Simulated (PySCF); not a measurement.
A structure optimised at PBE0-D3(BJ)/def2-TZVP, used in a PySCF frequency run:

```xyz
7

Ge     1.2314     0.0461     0.0000
Ge    -1.1867    -0.0084     0.0000
H      1.8584    -0.5920    -1.2574
H      1.8584    -0.5920     1.2574
H     -1.7096     0.7140     1.2510
H     -1.7096     0.7140    -1.2510
H     -1.7279    -1.4510     0.0000
```
Charge 0, spin multiplicity 2.

**Question.** Write its SMILES, formula and point group.

**Answer.** [GeH2][GeH3], Ge₂H₅, Cs

**Question.** What are its rotational constants (standard atomic weights)?

**Answer.** 49.014, 2.1760, 2.1540 GHz
